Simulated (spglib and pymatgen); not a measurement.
Space group Pnma (No. 62); a = 12.9951 Å, b = 3.8986 Å, c = 13.1380 Å, α = β = γ = 90.00°

| atom | site | symmetry | x | y | z |
|---|---|---|---|---|---|
| Ca | 4c | .m. | 0.3700 | 0.2500 | 0.4182 |
| Y | 4c | .m. | 0.1080 | 0.2500 | 0.5835 |
| Y | 4c | .m. | 0.1462 | 0.2500 | 0.2031 |
| S | 4c | .m. | 0.0290 | 0.7500 | 0.1178 |
| S | 4c | .m. | 0.2564 | 0.2500 | 0.0256 |
| S | 4c | .m. | 0.0334 | 0.2500 | 0.3827 |
| S | 4c | .m. | 0.2178 | 0.2500 | 0.7633 |

Question: Generate every atomic position in the conventional cell.

Answer: 28 atoms, in fractional coordinates:

```json
[
 {"atom": "Ca", "x": "0.1300", "y": "0.7500", "z": "0.9182"},
 {"atom": "Ca", "x": "0.3700", "y": "0.2500", "z": "0.4182"},
 {"atom": "Ca", "x": "0.6300", "y": "0.7500", "z": "0.5818"},
 {"atom": "Ca", "x": "0.8700", "y": "0.2500", "z": "0.0818"},
 {"atom": "Y", "x": "0.1080", "y": "0.2500", "z": "0.5835"},
 {"atom": "Y", "x": "0.3920", "y": "0.7500", "z": "0.0835"},
 {"atom": "Y", "x": "0.6080", "y": "0.2500", "z": "0.9165"},
 {"atom": "Y", "x": "0.8920", "y": "0.7500", "z": "0.4165"},
 {"atom": "Y", "x": "0.1462", "y": "0.2500", "z": "0.2031"},
 {"atom": "Y", "x": "0.3538", "y": "0.7500", "z": "0.7031"},
 {"atom": "Y", "x": "0.6462", "y": "0.2500", "z": "0.2969"},
 {"atom": "Y", "x": "0.8538", "y": "0.7500", "z": "0.7969"},
 {"atom": "S", "x": "0.0290", "y": "0.7500", "z": "0.1178"},
 {"atom": "S", "x": "0.4710", "y": "0.2500", "z": "0.6178"},
 {"atom": "S", "x": "0.5290", "y": "0.7500", "z": "0.3822"},
 {"atom": "S", "x": "0.9710", "y": "0.2500", "z": "0.8822"},
 {"atom": "S", "x": "0.2436", "y": "0.7500", "z": "0.5256"},
 {"atom": "S", "x": "0.2564", "y": "0.2500", "z": "0.0256"},
 {"atom": "S", "x": "0.7436", "y": "0.7500", "z": "0.9744"},
 {"atom": "S", "x": "0.7564", "y": "0.2500", "z": "0.4744"},
 {"atom": "S", "x": "0.0334", "y": "0.2500", "z": "0.3827"},
 {"atom": "S", "x": "0.4666", "y": "0.7500", "z": "0.8827"},
 {"atom": "S", "x": "0.5334", "y": "0.2500", "z": "0.1173"},
 {"atom": "S", "x": "0.9666", "y": "0.7500", "z": "0.6173"},
 {"atom": "S", "x": "0.2178", "y": "0.2500", "z": "0.7633"},
 {"atom": "S", "x": "0.2822", "y": "0.7500", "z": "0.2633"},
 {"atom": "S", "x": "0.7178", "y": "0.2500", "z": "0.7367"},
 {"atom": "S", "x": "0.7822", "y": "0.7500", "z": "0.2367"}
]
```

Coordinates from mp-18642 of the Materials Project (computed, not measured). (spglib and pymatgen; tolerance 0.01 Å.)
